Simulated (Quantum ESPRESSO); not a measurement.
Rb₂LiAlF₆, space group I4/mmm (No. 139):

```xyz
10
Lattice="0.0000 4.1345 4.0728 4.1345 0.0000 4.0728 4.1345 4.1345 0.0000" Properties=species:S:1:pos:R:3 pbc="T T T"
Rb     6.2018     6.2018     6.1092
Rb     2.0673     2.0673     2.0364
Li     4.1345     4.1345     4.0728
Al     0.0000     0.0000     0.0000
F      1.8557     4.1345     4.0728
F      6.4133     4.1345     4.0728
F      4.1345     1.8557     4.0728
F      4.1345     6.4133     4.0728
F      4.1345     4.1345     1.8614
F      4.1345     4.1345     6.2842
```
The cell was made here from a computed Materials Project entry: strained by -1 % along the cube axis and by +0.5 % across it, atoms relaxed (PBE without dispersion, pw.x of a modified build of Quantum ESPRESSO, symmetry kept). The parent is Rb2LiAlF6 in Fm-3m; whether this form has been observed was not checked. Stability against distortions was not tested.

```csv
site,Wyckoff letter,site symmetry
Rb,d,-4m2
Li,b,4/mmm
Al,a,4/mmm
F1,h,m2m
F2,e,4mm
```

Cores are frozen. Against all-electron runs on small test molecules, this scheme's |Vzz| missed by −6 to +4 % (−29 % in KF) on F.

Question: Where does symmetry force the field gradient to vanish or to be axial, and what does the PAW reconstruction of the field gradient on a scalar-relativistic PBE ground state (Quantum ESPRESSO, JTH datasets) give?

Answer: 
| site | by symmetry | Vzz (a.u.) | η_Q |
|---|---|---|---|
| Rb | axial, η = 0 (an axis of order 3 or more) | under 0.02 | – |
| Li | axial, η = 0 (an axis of order 3 or more) | under 0.02 | – |
| Al | axial, η = 0 (an axis of order 3 or more) | under 0.02 | – |
| F1 | η is free | 0.820 | 0.01 |
| F2 | axial, η = 0 (an axis of order 3 or more) | 0.828 | 0.00 |
